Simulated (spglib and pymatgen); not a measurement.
**ZnAg$_{3}$: a form to analyse**

```yaml
crystal:
  lattice:
    - [4.04131, 0.00000, 0.00000]
    - [0.00000, 4.04131, 0.00000]
    - [0.00000, 0.00000, 4.04131]
  atoms:
    - { symbol: Zn, position: [0.00000, 0.00000, 0.00000] }
    - { symbol: Ag, position: [0.00000, 0.50000, 0.50000] }
    - { symbol: Ag, position: [0.50000, 0.00000, 0.50000] }
    - { symbol: Ag, position: [0.50000, 0.50000, 0.00000] }
```

Compute the reciprocal basis b1, b2, b3 (a_i·b_j = 2π δ_ij).

rows in 1/Å:
```
1.5547  0.0000  0.0000
0.0000  1.5547  0.0000
0.0000  0.0000  1.5547
```

Zone volume 3.758 Å⁻³.

Reduce the Γ-centred 12×12×12 Monkhorst–Pack mesh by symmetry and time reversal: how many points are left?

84 of 1728.

The structure is the DFT-relaxed one (GGA, GGA+U or r2SCAN) of Materials Project entry mp-864794. Analysis: spglib and pymatgen, 0.01 Å.
